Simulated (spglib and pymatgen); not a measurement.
## Sr2NbFeO6: a form to analyse

```cif
data_FeNbO6Sr2
_chemical_formula_sum 'Sr2 Nb1 Fe1 O6'
_space_group_name_H-M_alt 'P4/mmm'
_space_group_IT_number 123
_space_group_name_Hall '-P 4 2'
_cell_length_a 5.69721
_cell_length_b 5.69721
_cell_length_c 4.04567
_cell_angle_alpha 90.000
_cell_angle_beta 90.000
_cell_angle_gamma 90.000
loop_
_atom_site_label
_atom_site_type_symbol
_atom_site_symmetry_multiplicity
_atom_site_Wyckoff_symbol
_atom_site_fract_x
_atom_site_fract_y
_atom_site_fract_z
_atom_site_occupancy
Sr1 Sr 2 e 0.00000 0.50000 0.50000 1
Nb1 Nb 1 c 0.50000 0.50000 0.00000 1
Fe1 Fe 1 a 0.00000 0.00000 0.00000 1
O1 O 1 b 0.00000 0.00000 0.50000 1
O2 O 1 d 0.50000 0.50000 0.50000 1
O3 O 4 j 0.25381 0.25381 0.00000 1
```

List the strongest reflections for Mo Kα radiation (λ = 0.71073 Å).

Simulated powder pattern, Mo Kα, λ = 0.71073 Å (kinematic, ideal powder, no thermal factors, no anomalous dispersion; the 30 strongest lines at most, above 1 %, up to 2θ = 45°):

```
2θ (°)  I/Imax (%)    hkl
------  ----------  -----
7.15           4.1  (100)
12.37          2.3  (101)
14.30          100  (111)
14.33           50  (200)
16.03          1.0  (210)
17.55          9.6  (201)
18.97          1.3  (211)
20.24           20  (002)
20.32           40  (220)
24.89           22  (202)
24.94           45  (311)
28.83           26  (222)
28.90           13  (400)
32.27           10  (113)
32.38           10  (331)
32.40           10  (420)
34.01          1.8  (421)
35.53           13  (402)
38.44           12  (313)
38.50           12  (422)
38.53           11  (511)
41.14          1.9  (004)
41.32          3.7  (440)
43.78          3.7  (204)
43.86          3.7  (333)
43.95          7.3  (531)
43.96          1.8  (600)
```

Structure: Materials Project mp-1218744, relaxed with DFT. By spglib and pymatgen, symprec 0.01 Å.
